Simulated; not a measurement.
# Amorphous SiCO: valence band and core levels, part 4 of 8

Aim: make a small model of amorphous SiCO and see how disorder spreads its core levels and valence spectrum.

DFT, PBEsol, plane-wave PAW, default files, scalar-relativistic.

So far. Step 4 (Dynamics at 1925 K): Beyond half the shortest lattice vector, 3.8 Å, g(r) counts periodic images.

### 5. Dynamics at 300 K

A short run with the thermostat set to 300 K, starting from rest and too brief to equilibrate, lets it settle further; the cutoff and mesh are cut down, since only a plausible structure is wanted.

Contents of input.yaml:

```yaml
crystal:
  lattice:
    - [7.5090830355, 0.0, 0.0]
    - [0.0, 7.5090830355, 0.0]
    - [0.0, 0.0, 7.5090830355]
  atoms:
    - { symbol: Si, position: [1.0353666639, 0.8612667958, 1.0723406724] }
    - { symbol: Si, position: [0.2735924917, 0.6007407464, 0.2800276545] }
    - { symbol: Si, position: [1.017590414, 0.2116219967, 0.789090251] }
    - { symbol: Si, position: [0.580733766, 1.1168641781, 0.293950024] }
    - { symbol: Si, position: [0.3425110678, 1.0096653633, 0.7423555281] }
    - { symbol: Si, position: [0.4626524175, 0.7858158042, 0.4235832005] }
    - { symbol: Si, position: [0.7024874682, 0.4620040911, 0.3213468497] }
    - { symbol: Si, position: [0.2418382856, 0.3735249375, 0.9363947202] }
    - { symbol: Si, position: [0.0641179511, 1.0192299608, 0.5595256961] }
    - { symbol: Si, position: [0.8746444401, 0.1486088212, 0.1049873482] }
    - { symbol: O, position: [0.4353496915, 0.9533834563, 0.2793232796] }
    - { symbol: O, position: [0.3726574682, 0.4495277569, 0.7843456463] }
    - { symbol: O, position: [0.0385279997, 0.4095425709, 0.868805389] }
    - { symbol: O, position: [0.8225505654, 0.1870411291, -0.0930825488] }
    - { symbol: O, position: [1.0955624035, 0.6887592744, 0.2014854974] }
    - { symbol: O, position: [0.5795637404, 0.1504394474, 0.5044169537] }
    - { symbol: O, position: [0.6398941797, 0.6558292582, 0.3367824451] }
    - { symbol: O, position: [0.7512124862, 0.0142858453, 0.2333020335] }
    - { symbol: O, position: [0.1924876386, 0.3993789977, 0.4409363696] }
    - { symbol: O, position: [0.3572519813, 0.7490994919, 0.8150740646] }
    - { symbol: C, position: [0.8989546679, 0.3289350821, 0.2798041731] }
    - { symbol: C, position: [0.3973655424, 0.4325164004, 0.1442529347] }
    - { symbol: C, position: [0.4155336165, 0.6288140154, 0.7075795974] }
    - { symbol: C, position: [0.189646555, 1.1284411977, 0.9457857522] }
    - { symbol: C, position: [0.1213989028, 1.070473693, 0.1191303031] }
    - { symbol: C, position: [1.053408264, 0.2887466771, 0.3694896979] }
    - { symbol: C, position: [0.8729438297, 0.925169213, 0.6790279082] }
    - { symbol: C, position: [0.5417104283, 0.964632376, 0.6033222934] }
    - { symbol: C, position: [0.7086106388, 0.9166313292, 0.6695619311] }
    - { symbol: C, position: [0.5252454573, 0.3287173512, 0.2169779702] }
kpoints:
  mp_grid: { grid: [1, 1, 1] }
scf:
  occupations: { method: fermi_dirac, width: 0.1 }
  n_extra_bands: 21
hamiltonian:
  xc: pbesol
  pseudopotentials: { kind: paw }
output:
  forces: true
basis:
  ecutwfc: 320
md:
  timestep: 1.5
  n_steps: 80
  ensemble: nvt_langevin
  temperature: 300
  seed: 0
```

On the command line:

```console
dft run input.yaml --threads 3 --pin off --max-ram 8192MiB --backend cpu --events-out ev --progress --plain --runs-dir out
```

Numbers of over 12 decimals in the logs are rounded to 6 here.

The program printed:

```text
[...]
Crystal: 30 atoms, lattice volume = 423.410 Å³
Basis set: ecut = 320 eV, 5449 PW (Γ), exchange–correlation on 90×90×90 points (8 copies of the dense FFT grid, shifted against one another)
Bands: 91, of which v1, the nominal top of the filled ones, is band 70 counted from 1 (69 counted from 0)
Symmetry: 1 space group operations
k-points: 1
[...]
SCF iter   1: F=—  HF=-14271.550206 eV  |F-HF|=—  |Δ(HF+E_count)|=         —  Δρ=1.91e-2  dr2=1.67e0  ethr=1.77e-3  ⟨swp⟩=9.0  Hψ=486  notcnv=0  defer=3
[...]
SCF iter  11: F=-14271.195246 eV  HF=-14271.195246 eV  |F-HF|=1.92e-9  |Δ(HF+E_count)|=   1.51e-8  Δρ=1.45e-6  dr2=7.07e-9  ethr=2.14e-11  ⟨swp⟩=5.0  Hψ=303  notcnv=0
SCF 1 converged in 11 iterations: F = -14271.195246 eV  dr2 = 7.07e-9
[...]
md step     0: t =     0.00 fs  T =     0.0 K  F+E_penalty+E_count = -14271.19524552 eV  E_kin = 0.000000 eV  (11 SCF iters)
[...]
SCF iter   8: F=-14271.338231 eV  HF=-14271.338231 eV  |F-HF|=2.70e-9  |Δ(HF+E_count)|=  8.51e-10  Δρ=1.13e-6  dr2=4.95e-9  ethr=2.14e-11  ⟨swp⟩=4.0  Hψ=292  notcnv=0
SCF 2 converged in 8 iterations: F = -14271.338231 eV  dr2 = 4.95e-9
md step     1: t =     1.50 fs  T =    46.2 K  F+E_penalty+E_count = -14271.33823099 eV  E_kin = 0.179225 eV  (8 SCF iters)
[...]
SCF iter   9: F=-14271.719671 eV  HF=-14271.719671 eV  |F-HF|=3.07e-9  |Δ(HF+E_count)|=  5.89e-10  Δρ=1.21e-6  dr2=5.91e-9  ethr=2.14e-11  ⟨swp⟩=4.0  Hψ=293  notcnv=0
SCF 3 converged in 9 iterations: F = -14271.719671 eV  dr2 = 5.91e-9
md step     2: t =     3.00 fs  T =   145.8 K  F+E_penalty+E_count = -14271.71967100 eV  E_kin = 0.565452 eV  (9 SCF iters)
[... from here on, the SCF cycles and remarks between the steps are left out ...]
md step     3: t =     4.50 fs  T =   276.9 K  F+E_penalty+E_count = -14272.24592152 eV  E_kin = 1.073644 eV  (9 SCF iters)
md step     4: t =     6.00 fs  T =   409.9 K  F+E_penalty+E_count = -14272.82332189 eV  E_kin = 1.589662 eV  (10 SCF iters)
md step     5: t =     7.50 fs  T =   555.6 K  F+E_penalty+E_count = -14273.36592745 eV  E_kin = 2.154393 eV  (7 SCF iters)
md step     6: t =     9.00 fs  T =   675.4 K  F+E_penalty+E_count = -14273.80161650 eV  E_kin = 2.619156 eV  (7 SCF iters)
md step     7: t =    10.50 fs  T =   742.2 K  F+E_penalty+E_count = -14274.06646867 eV  E_kin = 2.878224 eV  (7 SCF iters)
md step     8: t =    12.00 fs  T =   749.6 K  F+E_penalty+E_count = -14274.14614625 eV  E_kin = 2.906891 eV  (8 SCF iters)
md step     9: t =    13.50 fs  T =   724.9 K  F+E_penalty+E_count = -14274.08407904 eV  E_kin = 2.810842 eV  (8 SCF iters)
md step    10: t =    15.00 fs  T =   712.1 K  F+E_penalty+E_count = -14273.98290313 eV  E_kin = 2.761517 eV  (10 SCF iters)
md step    11: t =    16.50 fs  T =   715.8 K  F+E_penalty+E_count = -14273.97884722 eV  E_kin = 2.775780 eV  (8 SCF iters)
md step    12: t =    18.00 fs  T =   720.1 K  F+E_penalty+E_count = -14274.11297875 eV  E_kin = 2.792446 eV  (7 SCF iters)
md step    13: t =    19.50 fs  T =   752.9 K  F+E_penalty+E_count = -14274.33600370 eV  E_kin = 2.919460 eV  (7 SCF iters)
md step    14: t =    21.00 fs  T =   797.5 K  F+E_penalty+E_count = -14274.58857574 eV  E_kin = 3.092356 eV  (7 SCF iters)
md step    15: t =    22.50 fs  T =   845.8 K  F+E_penalty+E_count = -14274.82027228 eV  E_kin = 3.279951 eV  (7 SCF iters)
md step    16: t =    24.00 fs  T =   892.1 K  F+E_penalty+E_count = -14275.00766221 eV  E_kin = 3.459435 eV  (6 SCF iters)
md step    17: t =    25.50 fs  T =   926.3 K  F+E_penalty+E_count = -14275.14000190 eV  E_kin = 3.591879 eV  (7 SCF iters)
md step    18: t =    27.00 fs  T =   956.3 K  F+E_penalty+E_count = -14275.19433898 eV  E_kin = 3.708373 eV  (7 SCF iters)
md step    19: t =    28.50 fs  T =   933.8 K  F+E_penalty+E_count = -14275.14989507 eV  E_kin = 3.620997 eV  (7 SCF iters)
md step    20: t =    30.00 fs  T =   899.0 K  F+E_penalty+E_count = -14275.01224486 eV  E_kin = 3.486302 eV  (10 SCF iters)
md step    21: t =    31.50 fs  T =   829.4 K  F+E_penalty+E_count = -14274.82931279 eV  E_kin = 3.216094 eV  (7 SCF iters)
md step    22: t =    33.00 fs  T =   791.1 K  F+E_penalty+E_count = -14274.66218362 eV  E_kin = 3.067757 eV  (7 SCF iters)
md step    23: t =    34.50 fs  T =   752.4 K  F+E_penalty+E_count = -14274.56446863 eV  E_kin = 2.917474 eV  (7 SCF iters)
md step    24: t =    36.00 fs  T =   726.9 K  F+E_penalty+E_count = -14274.58622358 eV  E_kin = 2.818778 eV  (7 SCF iters)
md step    25: t =    37.50 fs  T =   752.0 K  F+E_penalty+E_count = -14274.71280433 eV  E_kin = 2.916219 eV  (7 SCF iters)
md step    26: t =    39.00 fs  T =   780.8 K  F+E_penalty+E_count = -14274.88242787 eV  E_kin = 3.027710 eV  (6 SCF iters)
md step    27: t =    40.50 fs  T =   796.3 K  F+E_penalty+E_count = -14274.99974986 eV  E_kin = 3.088063 eV  (6 SCF iters)
md step    28: t =    42.00 fs  T =   798.5 K  F+E_penalty+E_count = -14275.03863349 eV  E_kin = 3.096578 eV  (7 SCF iters)
md step    29: t =    43.50 fs  T =   776.5 K  F+E_penalty+E_count = -14275.08436304 eV  E_kin = 3.011198 eV  (8 SCF iters)
md step    30: t =    45.00 fs  T =   800.3 K  F+E_penalty+E_count = -14275.19075731 eV  E_kin = 3.103534 eV  (10 SCF iters)
md step    31: t =    46.50 fs  T =   848.0 K  F+E_penalty+E_count = -14275.30263339 eV  E_kin = 3.288184 eV  (7 SCF iters)
md step    32: t =    48.00 fs  T =   814.4 K  F+E_penalty+E_count = -14275.33085128 eV  E_kin = 3.158070 eV  (7 SCF iters)
md step    33: t =    49.50 fs  T =   774.7 K  F+E_penalty+E_count = -14275.26556481 eV  E_kin = 3.003946 eV  (8 SCF iters)
md step    34: t =    51.00 fs  T =   731.0 K  F+E_penalty+E_count = -14275.15712685 eV  E_kin = 2.834531 eV  (8 SCF iters)
md step    35: t =    52.50 fs  T =   693.4 K  F+E_penalty+E_count = -14275.06432786 eV  E_kin = 2.688720 eV  (8 SCF iters)
md step    36: t =    54.00 fs  T =   702.7 K  F+E_penalty+E_count = -14275.05305193 eV  E_kin = 2.724772 eV  (8 SCF iters)
md step    37: t =    55.50 fs  T =   693.9 K  F+E_penalty+E_count = -14275.15968970 eV  E_kin = 2.690647 eV  (8 SCF iters)
md step    38: t =    57.00 fs  T =   759.7 K  F+E_penalty+E_count = -14275.35361931 eV  E_kin = 2.946087 eV  (8 SCF iters)
md step    39: t =    58.50 fs  T =   805.3 K  F+E_penalty+E_count = -14275.56836498 eV  E_kin = 3.122693 eV  (8 SCF iters)
[...]
md step    56: t =    84.00 fs  T =   695.3 K  F+E_penalty+E_count = -14276.30429352 eV  E_kin = 2.696392 eV  (9 SCF iters)
md step    57: t =    85.50 fs  T =   677.6 K  F+E_penalty+E_count = -14276.40740852 eV  E_kin = 2.627743 eV  (8 SCF iters)
md step    58: t =    87.00 fs  T =   696.2 K  F+E_penalty+E_count = -14276.49217694 eV  E_kin = 2.699888 eV  (8 SCF iters)
md step    59: t =    88.50 fs  T =   668.1 K  F+E_penalty+E_count = -14276.54121539 eV  E_kin = 2.590572 eV  (8 SCF iters)
md step    60: t =    90.00 fs  T =   671.5 K  F+E_penalty+E_count = -14276.53032790 eV  E_kin = 2.604045 eV  (12 SCF iters)
md step    61: t =    91.50 fs  T =   666.7 K  F+E_penalty+E_count = -14276.46149235 eV  E_kin = 2.585201 eV  (8 SCF iters)
md step    62: t =    93.00 fs  T =   628.5 K  F+E_penalty+E_count = -14276.36948011 eV  E_kin = 2.437217 eV  (9 SCF iters)
md step    63: t =    94.50 fs  T =   611.4 K  F+E_penalty+E_count = -14276.31697727 eV  E_kin = 2.370713 eV  (8 SCF iters)
md step    64: t =    96.00 fs  T =   596.4 K  F+E_penalty+E_count = -14276.33682089 eV  E_kin = 2.312803 eV  (8 SCF iters)
md step    65: t =    97.50 fs  T =   609.1 K  F+E_penalty+E_count = -14276.41012464 eV  E_kin = 2.362015 eV  (8 SCF iters)
md step    66: t =    99.00 fs  T =   635.5 K  F+E_penalty+E_count = -14276.50416542 eV  E_kin = 2.464329 eV  (8 SCF iters)
SCF iter   1: F=—  HF=-14276.580233 eV  |F-HF|=—  |Δ(HF+E_count)|=         —  Δρ=4.18e-4  dr2=4.05e-4  ethr=6.15e-6  ⟨swp⟩=3.0  Hψ=200  notcnv=0  defer=6
[...]
SCF iter   7: F=-14276.580149 eV  HF=-14276.580149 eV  |F-HF|=6.03e-9  |Δ(HF+E_count)|=   4.29e-9  Δρ=1.31e-6  dr2=8.80e-9  ethr=2.14e-11  ⟨swp⟩=5.0  Hψ=303  notcnv=0
SCF 68 converged in 7 iterations: F = -14276.580149 eV  dr2 = 8.80e-9
md step    67: t =   100.50 fs  T =   655.3 K  F+E_penalty+E_count = -14276.58014853 eV  E_kin = 2.541124 eV  (7 SCF iters)
SCF iter   1: F=—  HF=-14276.585499 eV  |F-HF|=—  |Δ(HF+E_count)|=         —  Δρ=3.99e-4  dr2=4.16e-4  ethr=2.89e-6  ⟨swp⟩=4.0  Hψ=274  notcnv=0  defer=6
[...]
SCF iter   7: F=-14276.585500 eV  HF=-14276.585500 eV  |F-HF|=1.04e-8  |Δ(HF+E_count)|=   6.02e-9  Δρ=1.73e-6  dr2=1.49e-8  ethr=2.14e-11  ⟨swp⟩=5.0  Hψ=307  notcnv=0
SCF 69 con
```

Wall time 83 s (3 threads of Intel Xeon at 2.80GHz (Skylake/Cascade Lake), shared host); peak memory 0.43 GiB.

The trajectory, sampled:

```
time (fs)  T (K)  potential (meV/atom)
      0.0      0                   0.0
      7.5    556                 -72.4
     16.5    716                 -92.8
     24.0    892                -127.1
     31.5    829                -121.1
     40.5    796                -126.8
     48.0    814                -137.9
     55.5    694                -132.1
     64.5    910                -162.0
     72.0    688                -156.6
     79.5    726                -169.8
     88.5    668                -178.2
     96.0    596                -171.4
    103.5    570                -176.9
    112.5    494                -175.8
    120.0    444                -170.0
```

Mean square displacement at the end: Si 0.19 Å², O 0.34 Å², C 0.17 Å².

Positions (Å) and forces (eV/Å) at 120.0 fs:

```xyz
30
Lattice="7.509 0.000 0.000 0.000 7.509 0.000 0.000 0.000 7.509" Properties=species:S:1:pos:R:3:forces:R:3 pbc="T T T"
Si    8.140    6.053    7.773    0.309    0.244    1.000
Si    2.058    4.375    2.238   -0.795    0.585    0.502
Si    7.711    1.998    5.928   -1.445    1.359    0.265
Si    4.043    8.153    1.883    0.022   -1.485   -0.953
Si    2.388    7.515    5.453   -0.170   -0.899   -0.070
Si    3.628    5.581    3.397   -1.627    1.152    0.966
Si    5.129    3.160    2.516    2.411    1.425    1.257
Si    2.252    2.876    6.939   -1.411   -0.442   -2.018
Si    0.629    8.238    3.973    0.343    0.487   -0.231
Si    6.735    1.117    0.911   -1.398    0.461   -1.808
O     3.298    6.666    2.055    0.650    0.059   -0.245
O     3.260    3.624    5.691    0.044    0.000    0.297
O     0.901    3.585    6.316   -1.114   -1.393   -0.122
O     6.370    1.829   -0.620    0.812    0.145   -0.098
O     8.318    5.411    1.846    0.148   -0.483   -1.306
O     3.863    1.177    3.481   -0.053   -1.032    0.241
O     4.978    4.653    3.335    1.331   -1.784   -1.537
O     5.374    0.145    1.024    0.553    0.187    0.935
O     1.263    3.254    3.285    2.160    1.450   -0.183
O     2.716    5.834    6.150   -0.128   -1.134   -0.575
C     6.797    2.425    2.171   -0.057   -0.086    0.926
C     2.880    3.235    0.986   -1.023    1.827    1.329
C     3.138    4.848    5.316    0.626    2.670   -0.547
C     1.490    8.552    6.814    1.519   -0.869    0.861
C     0.839    7.885    0.515    1.229   -0.319   -0.382
C     8.148    2.249    2.774   -3.793   -1.698   -0.137
C     6.551    7.432    4.190   -1.584   -0.166    0.655
C     3.945    7.494    4.376    0.307    0.644    0.510
C     5.341    7.444    4.564    1.817   -0.687   -0.394
C     3.891    2.427    1.381    0.316   -0.220    0.861
```

From the last frames. Table of pair distribution g(r) by r; read off at these points:

```
r (Å)  Si–Si   Si–O   Si–C    O–O    O–C
 0.03      0      0      0      0      0
 0.23      0      0      0      0      0
 0.43      0      0      0      0      0
 0.62      0      0      0      0      0
 0.89      0      0      0      0      0
 1.08      0      0      0      0      0
 1.28      0      0      0      0   4.29
 1.48      0      0      0      0   2.35
 1.68      0   11.2      0      0      0
 1.87      0   1.46   8.59      0      0
 2.14      0      0  0.141      0      0
 2.33  0.236      0      0   1.88      0
 2.40   4.01      0      0   1.56   1.34
 2.53      0  0.200      0   2.20  0.801
 2.73      0  0.690   2.84  0.172   3.62
 2.92   3.00  0.450  0.150  0.750   1.05
 2.99   3.73      0   1.94   1.15  0.861
 3.12  0.132   1.84   1.05   1.32  0.855
 3.38  0.896  0.728  0.784  0.112   1.74
 3.58      0   1.35  0.500  0.300  0.600
 3.78  0.988   1.03  0.763   2.60  0.539
 3.98   1.62   1.83  0.527   1.14  0.527
 4.17  0.663   1.33  0.479  0.810   1.55
 4.30   2.35   1.77  0.934  0.208  0.934
 4.37  0.739  0.571  0.907      0   1.14
 4.44   1.69   1.14   1.53      0  0.684
 4.63   1.08  0.807   1.02  0.358  0.687
 4.83  0.440   1.07   1.04   1.26  0.962
 5.03  0.812   1.32  0.989  0.964  0.660
 5.22  0.470  0.611  0.775  0.611  0.587
```

Beyond half the shortest lattice vector, 3.8 Å, g(r) counts periodic images.

Numbers from this step:

* free energy: -14276.2947 eV
* energy at zero smearing: -14276.2331 eV
* smearing term TS: 0.1232 eV
* Fermi energy: 4.988 eV
* gap by band count: 0.4594 eV

(Continued in part 5 of 8.)

[Logs are printed without paths, hosts, clocks, repeated set-up lines and the standing remarks that a program may print on its own settings, such as how far it seeks lower states.]

[Hosts, paths, dates, database ids (printed as entryN), source tags and the programs' standing remarks are cut or masked in the printed files.]

[Maps of the electrostatic potential energy from the program leave out the sawtooth potential of an applied field or a dipole correction, so their vacuum need not be flat; work functions include it.]
